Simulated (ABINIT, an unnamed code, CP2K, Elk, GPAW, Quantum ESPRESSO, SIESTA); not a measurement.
**Ca2H3Br (P1, 6 atoms in the cell) computed with different codes at matched settings**

Self-consistent single point.

```
CELL_PARAMETERS angstrom
      3.90294     0.00000     0.00000
     -1.95147     3.38004     0.00000
      0.00000     0.00000     6.85353
ATOMIC_POSITIONS crystal
  Ca 0.67656 0.33846 0.18471
  Ca 0.33980 0.67080 0.81487
  H  0.65430 0.32589 0.85108
  H  0.32767 0.66617 0.15000
  H  0.99972 0.99906 0.99772
  Br 0.00194 0.99962 0.50162
```

Shared settings, as the unnamed code writes them: kpoints.mp_grid.grid = 6 6 3; scf.occupations.method = fermi_dirac; scf.occupations.width = 0.01 eV. Potentials and cutoffs stand in the table.

```json
[
 {"code": "Quantum ESPRESSO", "model": "LDA (PZ), GBRV 1.5 ultrasoft (LDA) pseudopotentials", "pressure (GPa)": "-3.88", "largest force (eV/Å)": "0.189", "gap on the mesh (eV)": "1.489", "cutoff": "40 Ry"},
 {"code": "GPAW", "model": "LDA (Perdew-Wang 92), GPAW PAW datasets LDA (gpaw-data 1.0.1)", "pressure (GPa)": "-3.53", "largest force (eV/Å)": "0.189", "gap on the mesh (eV)": "1.501", "cutoff": "800 eV"},
 {"code": "Elk", "model": "LDA (PW92), all-electron FP-LAPW, Elk's shipped species files, default APW+lo basis", "pressure (GPa)": "–", "largest force (eV/Å)": "–", "gap on the mesh (eV)": "1.717", "cutoff": "rgkmax 7"},
 {"code": "CP2K", "model": "LDA (Pade form), GPW, DZVP-MOLOPT-SR-GTH basis, GTH-PADE potentials (GTH_POTENTIALS)", "pressure (GPa)": "-4.13", "largest force (eV/Å)": "0.170", "gap on the mesh (eV)": "0.666", "cutoff": "grid 500 Ry"},
 {"code": "ABINIT", "model": "LDA (PW92), norm-conserving pseudopotentials (PseudoDojo nc-sr-04 LDA standard)", "pressure (GPa)": "-3.90", "largest force (eV/Å)": "0.189", "gap on the mesh (eV)": "1.489", "cutoff": "37 Ha"},
 {"code": "unnamed code", "model": "LDA (PW92), PAW files made with PBE", "pressure (GPa)": "-3.92", "largest force (eV/Å)": "0.189", "gap on the mesh (eV)": "1.488", "cutoff": "420 eV"},
 {"code": "SIESTA", "model": "LDA PW92, numerical atomic orbitals TZP, PseudoDojo LDA standard norm-conserving potentials (rewritten from UPF to PSML)", "pressure (GPa)": "1.78", "largest force (eV/Å)": "0.454", "gap on the mesh (eV)": "2.129", "cutoff": "grid 350 Ry"}
]
```

Size of the force on each atom (eV/Å): Sizes of forces hide their directions.

```
code                Ca1    Ca2     H3     H4     H5    Br6
----------------  -----  -----  -----  -----  -----  -----
Quantum ESPRESSO  0.149  0.122  0.189  0.161  0.068  0.039
GPAW              0.155  0.128  0.189  0.159  0.067  0.040
CP2K              0.091  0.064  0.170  0.147  0.115  0.050
ABINIT            0.148  0.121  0.189  0.161  0.068  0.039
unnamed           0.148  0.121  0.189  0.161  0.068  0.039
SIESTA            0.454  0.417  0.339  0.293  0.050  0.057
```

A dash marks a value that a program does not give, or that is left out as unsure.

Gaps are read on the mesh.

The spread over the programs that give each value: pressure within 5.91 GPa; largest force within 0.284 eV/Å; gap on the mesh within 1.463 eV.

CP2K and SIESTA use small atom-centred bases, whose incompleteness enters pressures, forces and empty levels differently from a plane-wave cutoff. Elk treats all electrons, but the usual bases taken here (sphere radii, linearisation, local orbitals, empty states) were not tested for convergence, so the values are no reference for the others. The unnamed code's pressure is given at a fixed set of plane waves, as the other plane-wave codes print theirs; with its correction for the finite basis it is -3.87 GPa. The same LDA comes in different parametrisations, which differ slightly. In the pressure, SIESTA (by 5.67) lies more than 1 GPa from the median of the plane-wave programs. In the gap, Elk (by 0.228), CP2K (by 0.823) and SIESTA (by 0.640) lie more than 0.12 eV from the median of the plane-wave programs. In the force vectors, SIESTA (by 0.355) lies more than 0.08 eV/Å from the median of the plane-wave programs.

The starting cell comes from a database of computed structures (which also holds hypothetical and non-ambient phases and stackings), without a prior relaxation at this level. Its atoms were displaced at random from the sites of space group no. 164.

Keys are those of the unnamed code.
